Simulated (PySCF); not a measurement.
Gas-phase reaction: SiHI3 + 3 SiHCl → 3 HI + 3 SiCl + SiH

Method: PySCF energies (xtb for GFN2) plus ideal-gas RRHO corrections (1 bar). † marks an energy on the PBE0/def2-TZVP geometry and frequencies; other levels use their own. MP2 and CCSD(T) freeze the core. Open shells (unrestricted): SiCl (multiplicity 2), SiH (multiplicity 2); the rest are closed-shell singlets. GFN2 has no spin-polarisation term. Spin-orbit splitting is ignored; it lowers the true energy and changes the entropy of SiCl, SiH. I: scalar-relativistic def2 core potential, no spin-orbit coupling. SiHCl: computed as isolated molecules; such fragments, hydroxides, amides, oligomers or adducts are transient or little studied in the gas. MP2 isn't extrapolated to the basis-set limit. CCSD(T) isn't extrapolated to the basis-set limit. Warning, large T1 diagnostic: SiH (CCSD(T)/def2-TZVPP†).

| level | ΔH°(298 K), kJ |
|---|---|
| BLYP/def2-TZVP† | ___ |
| CCSD(T)/def2-SVP† | 713 |
| CCSD(T)/def2-TZVPP† | 771 |
| GFN2-xTB | 882 |
| M06-2X/def2-TZVP† | ___ |
| MP2/def2-TZVPP† | 836 |
| PBE/def2-TZVP† | ___ |
| PBE0/def2-TZVP | ___ |
| ωB97M-V/def2-TZVP† | 821 |
| ωB97X-V/def2-TZVP† | 818 |

Problem. What belongs in the gaps?

Solution. 
- BLYP/def2-TZVP†, ΔH°(298 K), kJ: 706
- M06-2X/def2-TZVP†, ΔH°(298 K), kJ: 821
- PBE/def2-TZVP†, ΔH°(298 K), kJ: 773
- PBE0/def2-TZVP, ΔH°(298 K), kJ: 782
